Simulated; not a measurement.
# Sc2NF2 monolayer: phonons and vibrational spectra, part 3 of 3

Task: relax Sc2NF2 monolayer, then find its harmonic phonons.

DFT LDA, scalar-relativistic, plane waves, PAW.

So far. Step 4 (Relaxing to small forces for the phonons): The largest force component left is 0.13 meV/Å, within the tolerances set. Step 5 (Modes at Γ): Before it was imposed, the acoustic sum rule was missed by 9.0e-5 eV/Å². Small misses are needed for a sound result but don't prove that mesh and cutoff are converged. The lowest optical mode is real, 182 cm⁻¹.

### Step 6. The dispersion

Stability and thermal properties need the whole zone. Linear response on a 4×4×1 q mesh gives force constants as far as a supercell of that size would.

The input, input.yaml:

```yaml
crystal:
  lattice:
    - [3.1204070706, 0.0, 0.0]
    - [-1.5602035353, 2.7023517933, 0.0]
    - [0.0, 0.0, 33.2]
  atoms:
    - { symbol: "N", position: [0.0, 0.0, 0.3012048193] }
    - { symbol: Sc, position: [0.3333333333, 0.6666666667, 0.3376102695] }
    - { symbol: Sc, position: [0.6666666667, 0.3333333333, 0.264799369] }
    - { symbol: F, position: [0.6666666667, 0.3333333333, 0.3725874263] }
    - { symbol: F, position: [0.3333333333, 0.6666666667, 0.2298222123] }
  periodic: [true, true, false]
kpoints:
  mp_grid: { grid: [20, 20, 1] }
hamiltonian:
  xc: lda
scf:
  occupations: { method: methfessel_paxton, width: 0.15 }
output:
  eigenvalues: true
phonons:
  method: dfpt
  qmesh: [4, 4, 1]
  temperatures: { t_max: 1000, t_step: 50 }
  qpath:
    path:
      - [0.0, 0.0, 0.0]
      - [0.5, 0.0, 0.0]
      - [0.33333333, 0.33333333, 0.0]
      - [0.0, 0.0, 0.0]
    npoints: 10
```

Run with:

```console
dft run input.yaml --threads 8 --pin off --max-ram 14336MiB --backend cpu --events-out ev --progress --plain --runs-dir out
```

Numbers of over 12 decimals in the logs are rounded to 6 here.

What it wrote:

```text
[...]
Crystal: 5 atoms, lattice volume = 279.957 Å³
Basis set: ecut = 420 eV, 5427 PW (Γ), exchange–correlation on 48×48×450 points (8 copies of the dense FFT grid, shifted against one another)
Bands: 26, of which v1, the nominal top of the filled ones, is band 21 counted from 1 (20 counted from 0)
Symmetry: 12 space group operations
k-points: 44 of 400 (irreducible under 6 space group operations, time reversal used)
[...]
SCF iter   1: F=—  HF=-6148.990393 eV  |F-HF|=—  |Δ(HF+E_count)|=         —  Δρ=8.25e-3  dr2=1.83e-1  ethr=1.77e-3  ⟨swp⟩=8.9  Hψ=7334  notcnv=0
[...]
SCF iter  11: F=-6148.946786 eV  HF=-6148.946786 eV  |F-HF|=3.00e-11  |Δ(HF+E_count)|=  5.55e-11  S|Δr|=    0.00e0  Δρ=1.58e-8  dr2=4.66e-13  ethr=1.00e-12  ⟨swp⟩=19.1  Hψ=8816  notcnv=0
SCF 1 converged in 11 iterations: F = -6148.946786 eV  dr2 = 4.66e-13
[...]
phonons: the bands overlap, so this run is a metal and interpolates without the dipole-dipole term. If the crystal is really an insulator or semiconductor, its LO-TO splitting is missing
NSCF: frozen V_eff on 44 k-points
[...]
DFPT response loops at q = (0, 0, 0) (fractional): preconditioner auto → none (partly filled bands, converged f_vac=0.779); β = 0.50; Broyden in place of MSR1
[...]
SCF converged after 11 iterations
[...]
Free energy (F): -6148.946786 eV
[...]
Internal energy: -6148.946445 eV  (E = F + TS)
E sigma→0 (E₀):  -6148.946701 eV
Entropy (-TS):   -0.000340 eV (-0.068 meV/atom)
Fermi energy:    -3.933995 eV
[...]
--- Band table (eV; the first three rows and the last of 44) ---
  k-point 0: bands = [... 17 lower, -8.5560, -7.5650, -7.5650, -3.0123, -3.0123, -2.8612, -1.7801 (-1.7801°), -1.6551, ... 1 higher]
  k-point 1: bands = [... 17 lower, -8.5360, -7.6432, -7.5817, -3.0808, -2.9665, -2.8495, -1.7318 (-1.7318°), -1.6612, ... 1 higher]
  k-point 2: bands = [... 17 lower, -8.4879, -7.8521, -7.6267, -3.2833, -2.8338, -2.7863, -1.6817 (-1.6817°), -1.6215, ... 1 higher]
  k-point 43: bands = [... 17 lower, -9.0232, -8.8937, -8.3825, -2.8934, -2.3565, -2.1015, -1.2926, -0.9349, ... 1 higher]
  ° read free of the cell's end (the report's vacuum.weakly_bound_levels)
--- Phonons (Γ-DFPT): 10 representative perturbations + reference (Σ response iterations 52) ---
  ASR residual: 2.648e-5 → 0.000e0 eV/Å²; symmetrization residual: 9.702e-6 eV/Å²
[...]
ASR residual per site (eV/Å²): 7.60e-6 2.35e-5 2.43e-5 2.65e-5 2.55e-5
[...]
--- Phonons (arbitrary-q DFPT): 4 irreducible q on the 4×4×1 mesh ---
  q = [0.0000, 0.0000, 0.0000] (star 1, of the zone-centre solve; hermiticity 7.92e-7, symmetrization 5.87e-13, taken by the last average 7.02e-8): -0.00 0.00 0.00 182.55 182.55 276.45 310.13 310.13 313.52 313.52 449.99 515.83 549.55 549.55 592.21
  q = [0.0000, 0.2500, 0.0000] (star 6, 15 solved perturbations on 210 of 400 k-point pairs; hermiticity 9.64e-7, symmetrization 2.65e-11, taken by the last average 2.08e-7): 109.29 143.60 205.72 209.12 245.98 255.25 305.43 310.17 319.44 327.33 415.50 426.73 532.59 536.47 558.61
[...]
q = [0.2500, 0.2500, 0.0000] (star 6, 10 solved perturbations in 3050 linear systems a pass and spin channel, the states on 400 of 400 k-point pairs; hermiticity 6.13e-7, symmetrization 2.84e-11, taken by the last average 2.72e-7): 203.49 227.68 239.60 251.51 267.09 268.91 304.62 313.18 316.99 329.33 391.11 403.97 517.28 535.45 549.37
  sum rule: each row above includes the acoustic sum rule's correction from the zone centre's row sums; it moved no ω² by more than (0.62 cm⁻¹)²
  mesh force constants: q→R imaginary residual 2.32e-18; ASR residual 2.648e-5 → 0.000e0 eV/Å²; symmetrization residual 1.954e-14 eV/Å²
  interpolated dispersion: 31 rows × 15 modes
  density of states and harmonic sums: on the 24×24×1 q-mesh, interpolated from the force constants of a 4×4×1 supercell (no non-analytic term)
  largest difference from the sums on the solved wave vectors: F 4.76e-2 eV, S 6.33e-5 and C_V 1.58e-5 eV/K
  zero-point energy: 0.311091 eV/cell   skipped modes (ω ≤ 0): 3   left out of the sums: 3.47e-4 of the cell's modes: C_V's classical limit lies that fraction below 3 k_B per atom; for a crystal, a wire or a layer, F and S can be off by more, and a phonons.interpolated_qmesh denser along its periods is the remedy for the sampling
```

The job ended after 17 min (8 threads of Arm Neoverse V1, shared host; peak memory 5.7 GiB; 2.3 h of CPU time).

This step gave:

| Quantity | Value |
| --- | --- |
| sum-rule residual before enforcement | 2.65e-5 eV/Å² |
| lowest frequency on the path | 0 cm⁻¹ |
| highest frequency on the path or at a solved wavevector | 592.2 cm⁻¹ |
| mean frequency | 334.6 cm⁻¹ |
| highest optical mode at the zone centre (no LO-TO term) | 592.2 cm⁻¹ |
| lowest optical zone-centre mode | 182.6 cm⁻¹ |
| lowest mode on the q mesh (acoustic modes at Γ apart) | 109.3 cm⁻¹ |
| zero-point energy per atom | 62.22 meV |
| heat capacity at 300 K | 19.93 J/(mol atoms K) |
| vibrational entropy at 300 K | 18.04 J/(mol atoms K) |
| edges of the widest gap between branches, on path and mesh | 337.7, 387.6 cm⁻¹ |

Frequencies (cm⁻¹) solved at each irreducible wavevector; negative means imaginary. Frequencies by wavevector, by row:

| q in reciprocal lattice units | star | mode 1 | mode 2 | mode 3 | mode 4 | mode 13 | mode 14 | mode 15 |
| --- | --- | --- | --- | --- | --- | --- | --- | --- |
| 0 0 0 | 1 | 0 | 0 | 0 | 182.6 | 549.5 | 549.5 | 592.2 |
| 0 0.25 0 | 6 | 109.3 | 143.6 | 205.7 | 209.1 | 532.6 | 536.5 | 558.6 |
| 0 -0.5 0 | 3 | 220.5 | 226.1 | 226.4 | 230 | 527.6 | 536.3 | 571.9 |
| 0.25 0.25 0 | 6 | 203.5 | 227.7 | 239.6 | 251.5 | 517.3 | 535.5 | 549.4 |

Interpolated from a 4×4×1 q mesh. Phonon branches along the path, in cm⁻¹:

| point | branch 1 | branch 2 | branch 3 | branch 4 | branch 12 | branch 13 | branch 14 | branch 15 |
| --- | --- | --- | --- | --- | --- | --- | --- | --- |
| Γ | 0 | 0 | 0 | 183 | 516 | 550 | 550 | 592 |
| halfway | 109 | 144 | 206 | 209 | 427 | 533 | 536 | 559 |
| M | 220 | 226 | 226 | 230 | 427 | 528 | 536 | 572 |
| halfway | 233 | 233 | 235 | 243 | 409 | 526 | 527 | 560 |
| K | 243 | 243 | 258 | 258 | 389 | 526 | 534 | 534 |
| halfway | 127 | 165 | 220 | 223 | 420 | 526 | 537 | 553 |
| Γ | 0 | 0 | 0 | 183 | 516 | 550 | 550 | 592 |

Tetrahedra on a 24×24×1 mesh, mean over bins of 5 cm-1. Interpolated from a 4×4×1 q mesh. Phonon density of states against wavenumber; read off at these points:

| wavenumber (cm⁻¹) | phonon density of states (1/cm⁻¹/cell) |
| --- | --- |
| 2 | 2.9e-4 |
| 18 | 0.00183 |
| 32 | 0.00277 |
| 52 | 0.00379 |
| 68 | 0.00447 |
| 82 | 0.00518 |
| 98 | 0.00597 |
| 112 | 0.00686 |
| 132 | 0.00814 |
| 148 | 0.00922 |
| 162 | 0.0106 |
| 178 | 0.0126 |
| 192 | 0.0264 |
| 208 | 0.0312 |
| 228 | 0.0619 |
| 238 | 0.0885 |
| 242 | 0.0807 |
| 258 | 0.0557 |
| 268 | 0.0946 |
| 272 | 0.0778 |
| 288 | 0.0126 |
| 308 | 0.135 |
| 312 | 0.195 |
| 322 | 0.131 |
| 338 | 0.00732 |
| 352 | 0 |
| 368 | 0 |
| 388 | 0.0213 |
| 398 | 0.0611 |
| 402 | 0.0347 |
| 418 | 0.0380 |
| 432 | 0.0130 |
| 448 | 0.00813 |
| 462 | 0.00199 |
| 482 | 0.00157 |
| 498 | 0.00134 |
| 512 | 9.4e-4 |
| 528 | 0.0808 |
| 538 | 0.109 |
| 542 | 0.0353 |
| 562 | 0.0264 |
| 578 | 0.00599 |
| 592 | 0.00164 |

The partial phonon density of states has structure finer than the step of the table below, so its rows give means over 20 cm⁻¹, whole bins alone (the curve runs from -10 to 620 cm⁻¹). Peaks (cm⁻¹: height): F 239.6: 0.0367, 267.3: 0.0456, 310.9: 0.0912, 398.1: 0.0261; N 532.8: 0.0855; Sc 239.6: 0.0420, 267.3: 0.0280, 310.9: 0.0648, 421.9: 0.0216.

Phonopy on the run's constants, 21x21x1 mesh, Gaussian sigma 4.5 cm-1. Interpolated from a 4×4×1 q mesh. The partial phonon density of states by wavenumber; means over each step; values in 1/cm⁻¹/cell:

| wavenumber (cm⁻¹) | F | N | Sc |
| --- | --- | --- | --- |
| 0 | 1.5e-4 | 5.3e-5 | 3.4e-4 |
| 20 | 5.3e-4 | 1.9e-4 | 0.00122 |
| 40 | 9.2e-4 | 3.2e-4 | 0.00210 |
| 60 | 0.00104 | 3.5e-4 | 0.00231 |
| 80 | 0.00156 | 5.0e-4 | 0.00348 |
| 100 | 0.00166 | 5.0e-4 | 0.00365 |
| 120 | 0.00218 | 6.1e-4 | 0.00478 |
| 140 | 0.00248 | 6.0e-4 | 0.00533 |
| 160 | 0.00308 | 6.4e-4 | 0.00652 |
| 180 | 0.00622 | 6.8e-4 | 0.0110 |
| 200 | 0.0109 | 6.6e-4 | 0.0173 |
| 220 | 0.0189 | 7.1e-4 | 0.0276 |
| 240 | 0.0307 | 6.7e-4 | 0.0344 |
| 260 | 0.0358 | 4.3e-4 | 0.0207 |
| 280 | 0.0201 | 2.2e-4 | 0.0119 |
| 300 | 0.0448 | 7.0e-4 | 0.0269 |
| 320 | 0.0619 | 0.00103 | 0.0560 |
| 340 | 0.00453 | 4.1e-5 | 0.00808 |
| 360 | 2.3e-6 | 0 | 6.3e-6 |
| 380 | 0.00445 | 8.6e-5 | 0.00347 |
| 400 | 0.0212 | 0.00101 | 0.0174 |
| 420 | 0.0164 | 0.00119 | 0.0175 |
| 440 | 0.00665 | 0.00119 | 0.00369 |
| 460 | 0.00127 | 4.1e-4 | 9.4e-4 |
| 480 | 6.4e-4 | 2.3e-4 | 7.3e-4 |
| 500 | 5.1e-4 | 4.8e-4 | 6.7e-4 |
| 520 | 3.2e-4 | 0.0368 | 0.00218 |
| 540 | 5.9e-4 | 0.0633 | 0.00584 |
| 560 | 3.5e-4 | 0.0294 | 0.00271 |
| 580 | 1.8e-4 | 0.00640 | 0.00112 |
| 600 | 3.4e-5 | 5.7e-4 | 1.7e-4 |

Harmonic thermodynamic functions per atom, from the density of states. Interpolated from a 4×4×1 q mesh. Thermodynamic functions, by row:

| T (K) | F_vib (meV/atom) | S (J/mol-atom/K) | C_V (J/mol-atom/K) |
| --- | --- | --- | --- |
| 0 | 62.22 | 0 | 0 |
| 100 | 61.29 | 2.981 | 6.664 |
| 200 | 54.26 | 10.75 | 15.77 |
| 300 | 39.23 | 18.04 | 19.93 |
| 400 | 17.3 | 24.08 | 21.87 |
| 500 | -10.32 | 29.08 | 22.89 |
| 600 | -42.71 | 33.31 | 23.48 |
| 700 | -79.16 | 36.96 | 23.85 |
| 800 | -119.2 | 40.16 | 24.1 |
| 900 | -162.3 | 43.01 | 24.27 |
| 1000 | -208.2 | 45.57 | 24.39 |

Symmetry leaves 4 wavevectors to solve. The lowest mode among them, the acoustic zeros apart, lies at q = (0, 0.25, 0) and is real, 109 cm⁻¹.

### Step 7. Isotope substitution

An isotope changes the mass and not the force constants, so no new electronic calculation is needed; the shifts show which modes move this element.

The same force constants with the mass of N changed from 14.007 to 15.000 u (phonopy, no LO-TO term). Both lists are sorted by frequency; levels can cross, so a row need not hold one and the same mode. Modes under 3 cm⁻¹ are left out. Isotope shifts, by row, the first 40 of 57 rows:

| q | rank | natural mass (cm⁻¹) | changed mass (cm⁻¹) |
| --- | --- | --- | --- |
| 0 0 0 | 4 | 182.6 | 182.6 |
| 0 0 0 | 5 | 182.6 | 182.6 |
| 0 0 0 | 6 | 276.4 | 276.4 |
| 0 0 0 | 7 | 310.1 | 309.8 |
| 0 0 0 | 8 | 310.1 | 309.8 |
| 0 0 0 | 9 | 313.5 | 313.5 |
| 0 0 0 | 10 | 313.5 | 313.5 |
| 0 0 0 | 11 | 450 | 446.9 |
| 0 0 0 | 12 | 515.8 | 515.8 |
| 0 0 0 | 13 | 549.5 | 533.5 |
| 0 0 0 | 14 | 549.5 | 533.5 |
| 0 0 0 | 15 | 592.2 | 578.2 |
| 0 0.25 0 | 1 | 109.3 | 109 |
| 0 0.25 0 | 2 | 143.6 | 143.3 |
| 0 0.25 0 | 3 | 205.7 | 205.7 |
| 0 0.25 0 | 4 | 209.1 | 208.9 |
| 0 0.25 0 | 5 | 246 | 245.9 |
| 0 0.25 0 | 6 | 255.2 | 255.2 |
| 0 0.25 0 | 7 | 305.4 | 305.2 |
| 0 0.25 0 | 8 | 310.2 | 310.1 |
| 0 0.25 0 | 9 | 319.4 | 319.3 |
| 0 0.25 0 | 10 | 327.3 | 327.3 |
| 0 0.25 0 | 11 | 415.5 | 413.7 |
| 0 0.25 0 | 12 | 426.7 | 426.3 |
| 0 0.25 0 | 13 | 532.6 | 517.4 |
| 0 0.25 0 | 14 | 536.5 | 520.1 |
| 0 0.25 0 | 15 | 558.6 | 542.5 |
| 0 -0.5 0 | 1 | 220.5 | 220.5 |
| 0 -0.5 0 | 2 | 226.1 | 225.9 |
| 0 -0.5 0 | 3 | 226.4 | 226 |
| 0 -0.5 0 | 4 | 230 | 230 |
| 0 -0.5 0 | 5 | 273.5 | 273.4 |
| 0 -0.5 0 | 6 | 297.4 | 297.4 |
| 0 -0.5 0 | 7 | 301.1 | 301.1 |
| 0 -0.5 0 | 8 | 308.2 | 307.9 |
| 0 -0.5 0 | 9 | 309.4 | 309.4 |
| 0 -0.5 0 | 10 | 326.8 | 326.7 |
| 0 -0.5 0 | 11 | 396.4 | 395.9 |
| 0 -0.5 0 | 12 | 426.7 | 426.7 |
| 0 -0.5 0 | 13 | 527.6 | 510.8 |

A mode of this element alone would shift by -3.37 %. The highest zone-centre frequency without the field goes from 592.2 to 578.2 cm⁻¹ (-2.4 %). The product of the frequency ratios over all optical modes at Γ is 0.912; the product rule, (m/m′)^(3k/2) (M′/M)^(3/2) with k = 1 such atoms and M the mass of the cell, gives 0.912.

### Step 8. What came out

```
space group after relaxation (within 0.01 Å)            : P-3m1
area per atom                                           : 1.69 Å²
electronic character                                    : no gap on this mesh
highest optical mode at the zone centre (no LO-TO term) : 591 cm⁻¹
lowest optical zone-centre mode                         : 182 cm⁻¹
lowest mode on the q mesh (acoustic modes at Γ apart)   : 109 cm⁻¹
highest frequency on the path or at a solved wavevector : 592 cm⁻¹
zero-point energy per atom                              : 62.2 meV
heat capacity at 300 K                                  : 19.9 J/(mol atoms K)
vibrational entropy at 300 K                            : 18.0 J/(mol atoms K)
imaginary modes on the 4×4×1 q mesh                     : none
```

What this shows: The structure is a minimum as far as tested: no mode is imaginary at the 4 irreducible wavevectors of the 4×4×1 mesh, and the softest away from the acoustic zeros lies at 109 cm⁻¹. The optical modes at Γ span 182 to 591 cm⁻¹. The highest mode in this list at Γ, 591.4 cm⁻¹, is mostly motion of N (72 % of the kinetic energy). On the path and the mesh, the widest gap between branches runs from 338 to 388 cm⁻¹. With no gap, or one that is small against the smearing, the frequencies hang on the k mesh and the smearing, most of all near Kohn anomalies. The phonon runs are without spin polarisation, although the cell has an odd electron count. In a sheet or slab the interpolated bending branch near Γ is rough, since the rotational sum rule isn't imposed. The starting cell was built on a prototype and not taken from a measurement. These are harmonic frequencies at zero temperature: anharmonic shifts, linewidths and thermal expansion are left out.

[Logs are printed without paths, hosts, clocks, repeated set-up lines and the standing remarks that a program may print on its own settings, such as how far it seeks lower states.]

[Hosts, paths, dates, database ids (printed as entryN), source tags and the programs' standing remarks are cut or masked in the printed files.]
